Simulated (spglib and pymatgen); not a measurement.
Input:

```
CELL_PARAMETERS angstrom
      5.36020     0.00000     0.00000
      0.00000     7.57320     0.00000
      0.00000     0.00000     5.35442
ATOMIC_POSITIONS crystal
  Nd 0.46165 0.75000 0.00764
  Nd 0.53835 0.25000 0.99236
  Nd 0.03835 0.25000 0.50764
  Nd 0.96165 0.75000 0.49236
  Co 0.50000 0.50000 0.50000
  Co 0.00000 0.50000 0.00000
  Co 0.00000 0.00000 0.00000
  Co 0.50000 0.00000 0.50000
  O  0.78419 0.46185 0.71511
  O  0.21581 0.53815 0.28489
  O  0.71581 0.53815 0.21511
  O  0.28419 0.46185 0.78489
  O  0.28419 0.03815 0.78489
  O  0.71581 0.96185 0.21511
  O  0.21581 0.96185 0.28489
  O  0.78419 0.03815 0.71511
  O  0.98980 0.25000 0.07065
  O  0.01020 0.75000 0.92935
  O  0.51020 0.75000 0.57065
  O  0.48980 0.25000 0.42935
```

Reduce this cell to its standard setting and name the space group.

Orthorhombic, point group mmm, Pearson symbol oP20; the primitive cell holds 20 atoms. Sites, in one of the equivalent choices of origin:

Space group Pnma (No. 62); a = 5.360 Å, b = 7.573 Å, c = 5.354 Å, α = 90.00°, β = 90.00°, γ = 90.00°

| atom | site | symmetry | x | y | z |
|---|---|---|---|---|---|
| Nd | 4c | .m. | 0.0383 | 0.2500 | 0.5076 |
| Co | 4a | -1 | 0.0000 | 0.0000 | 0.0000 |
| O | 8d | 1 | 0.2158 | 0.5382 | 0.2849 |
| O | 4c | .m. | 0.4898 | 0.2500 | 0.4293 |

Coordinates from mp-22599 of the Materials Project (computed, not measured). (spglib and pymatgen; tolerance 0.01 Å.)
